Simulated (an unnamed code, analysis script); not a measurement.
### EuCr2As2: non-collinear orders

The structure is tetragonal, space group I4/mmm (No. 139). Conventional cell: a = 4.033 Å, b = 4.033 Å, c = 11.916 Å, α = 90.00°, β = 90.00°, γ = 90.00°. Nearest to Eu lie 8 As at 3.27 Å and 8 Cr at 3.60 Å. Nearest to Cr lie 4 As at 2.44 Å and 4 Cr at 2.85 Å and 4 Eu at 3.60 Å. Nearest to As lie 4 Cr at 2.44 Å and 1 As at 3.20 Å and 4 Eu at 3.27 Å. Farther neighbours are not listed.

| Property | Result |
| --- | --- |
| method | PBE with U = 6 eV on Eu f, PAW set soft_2; spinors, patterns of moment directions started one by one (and 2 further levels or steps) |
| program | unnamed code and analysis script 1 |
| settings of one run | cutoff 420 eV, 9×9×9 k-mesh, Fermi-Dirac occupations, smearing width 0.05 eV, patterns started 4 |
| notes | In doubt: warnings of the run leave room for a lower electronic state (unnamed code), so energies may not be the lowest and differences between runs may mislead. The program’s warnings: filled band counts differ across k points. Without spin–orbit coupling only the angles between moments count. Only the listed patterns were tried. |
| lowest state found | coplanar with net moment |
| mean cosine between nearest magnetic neighbours there | -0.98 |
| net moment of the lowest state | 6.60 μB a cell |
| mean moment in the lowest state | 3.87 μB |

The lowest state found is coplanar with net moment, reached from the start «umbrella», 60.0 meV a magnetic atom under the next one (ferrimagnetic). The lowest collinear state among those run (ferrimagnetic) lies 60.0 meV a magnetic atom above a non-collinear one.

Measured cost of this study's runs, whether or not they are used above (unnamed code, EuCr2As2, 5 atoms, cutoff 420 eV), on shared hosts:

| run | level | k-mesh | hardware | runs | wall time |
| --- | --- | --- | --- | --- | --- |
| SCF | PBE+U, spin-polarised | 6×6×6 | 1 thread of Arm Neoverse V1 | 1 | 84 s |
| SCF, from a saved state | PBE+U, spin-polarised | 10×10×10 | 4 threads of Arm Neoverse V1 | 1 | 21 s |
| SCF | PBE+U, noncollinear | 9×9×9 | 1 thread of Arm Neoverse V1 | 2 | 4.7 to 5.5 min each |
| SCF | PBE+U, noncollinear | 9×9×9 | 2 threads of Arm Neoverse V1 | 1 | 25 min |

Each time is that of one step. Some steps read the files of earlier runs, which need not all be listed here.

[Hosts, paths, dates, database ids (printed as entryN), source tags and the programs' standing remarks are cut or masked in the printed files.]
